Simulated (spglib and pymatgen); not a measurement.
```cif
data_Ge4Li4Nb4O20
_chemical_formula_sum 'Li4 Nb4 Ge4 O20'
_space_group_name_H-M_alt 'Pnma'
_space_group_IT_number 62
_space_group_name_Hall '-P 2ac 2n'
_cell_length_a 7.82184
_cell_length_b 6.73905
_cell_length_c 7.52397
_cell_angle_alpha 90.000
_cell_angle_beta 90.000
_cell_angle_gamma 90.000
loop_
_atom_site_label
_atom_site_type_symbol
_atom_site_symmetry_multiplicity
_atom_site_Wyckoff_symbol
_atom_site_fract_x
_atom_site_fract_y
_atom_site_fract_z
_atom_site_occupancy
Li1 Li 4 a 0.00000 0.00000 0.00000 1
Nb1 Nb 4 c 0.16259 0.25000 0.72681 1
Ge1 Ge 4 c 0.36907 0.25000 0.13428 1
O1 O 8 d 0.37570 0.04085 0.27017 1
O2 O 4 c 0.11323 0.75000 0.16064 1
O3 O 4 c 0.05530 0.25000 0.49709 1
O4 O 4 c 0.18483 0.25000 0.00219 1
```

Question: Do the factor-group analysis of the Γ-point phonons.

Answer: Point group mmm, 32 atoms in the primitive cell, 96 modes. Γ = 13Ag + 8B1g + 13B2g + 8B3g + 11Au + 16B1u + 11B2u + 16B3u. Acoustic: B1u + B2u + B3u. IR active: 15B1u + 10B2u + 15B3u. Raman active: 13Ag + 8B1g + 13B2g + 8B3g. Silent: 11Au. (Labels as in phonopy's character tables, standard setting.)

Coordinates from mp-6456 of the Materials Project (computed, not measured). Worked out with spglib and pymatgen to 0.01 Å.
